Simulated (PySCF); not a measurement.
Gas-phase reaction: H2CSiH2 + C4H8 (cyclic) + CH3SiH3 + Cl2 → 2 (CH3)3SiCl

Computed with PySCF and rigid-rotor harmonic-oscillator thermochemistry at 1 bar. † marks an energy on the PBE0/def2-TZVP geometry and frequencies; other levels use their own. CCSD(T) freezes the core. All species are closed-shell singlets. H2CSiH2: computed as isolated molecules; such fragments, hydroxides, amides, oligomers or adducts are transient or little studied in the gas. CCSD(T) isn't extrapolated to the basis-set limit. The harmonic model lacks anharmonicity and excited electronic states, which grow with temperature; levels with a mode under 35 cm⁻¹ are left out. Internal rotation in CH3SiH3, (CH3)3SiCl is treated as a harmonic vibration of one conformer, which makes the entropy rough.

```json
[
 {"level": "CCSD(T)/def2-SVP†", "ΔE electronic, kJ": "-861", "ΔH°(298 K), kJ": "-829", "ΔS°(298 K), J/K": "-261", "ΔG°(1800 K), kJ": "-408"},
 {"level": "HF/def2-TZVP†", "ΔE electronic, kJ": "-902", "ΔH°(298 K), kJ": "-869", "ΔS°(298 K), J/K": "-261", "ΔG°(1800 K), kJ": "-448"},
 {"level": "PBE/def2-SVP", "ΔE electronic, kJ": "-860", "ΔH°(298 K), kJ": "-827", "ΔS°(298 K), J/K": "-262", "ΔG°(1800 K), kJ": "-403"},
 {"level": "PBE0/def2-SVP†", "ΔE electronic, kJ": "-905", "ΔH°(298 K), kJ": "-873", "ΔS°(298 K), J/K": "-261", "ΔG°(1800 K), kJ": "-452"},
 {"level": "PBE0/def2-TZVP", "ΔE electronic, kJ": "-906", "ΔH°(298 K), kJ": "-873", "ΔS°(298 K), J/K": "-261", "ΔG°(1800 K), kJ": "-452"},
 {"level": "r2SCAN/def2-TZVP†", "ΔE electronic, kJ": "-935", "ΔH°(298 K), kJ": "-902", "ΔS°(298 K), J/K": "-261", "ΔG°(1800 K), kJ": "-481"},
 {"level": "ωB97X-V/def2-TZVP†", "ΔE electronic, kJ": "-924", "ΔH°(298 K), kJ": "-892", "ΔS°(298 K), J/K": "-261", "ΔG°(1800 K), kJ": "-471"}
]
```
ΔH° is lowest at r2SCAN/def2-TZVP† and highest at PBE/def2-SVP. No reference value is set beside these.
